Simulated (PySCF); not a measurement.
Gas-phase reaction: BH2Cl + 2 Cl = BCl3 + 2 H

Computed with PySCF (xtb for GFN2) and rigid-rotor harmonic-oscillator thermochemistry at 1 bar. † marks an energy on the PBE0/def2-TZVP geometry and frequencies; other levels use their own. CCSD(T) freezes the core. Open shells (unrestricted): Cl (multiplicity 2), H (multiplicity 2); the rest are closed-shell singlets. GFN2 has no spin-polarisation term. Spin-orbit splitting is ignored; it lowers the true energy and changes the entropy of Cl. BH2Cl: computed as isolated molecules; such fragments, hydroxides, amides, oligomers or adducts are transient or little studied in the gas. CCSD(T) isn't extrapolated to the basis-set limit.

```tsv
level	ΔH°(298 K), kJ
CCSD(T)/def2-TZVPP†	…
GFN2-xTB	63
PBE/def2-SVP	-200
PBE0/def2-SVP†	-176
r2SCAN/def2-TZVP†	…
```

**Question.** Complete the blanks.

**Answer.** 
- CCSD(T)/def2-TZVPP†, ΔH°(298 K), kJ: -119
- r2SCAN/def2-TZVP†, ΔH°(298 K), kJ: -160
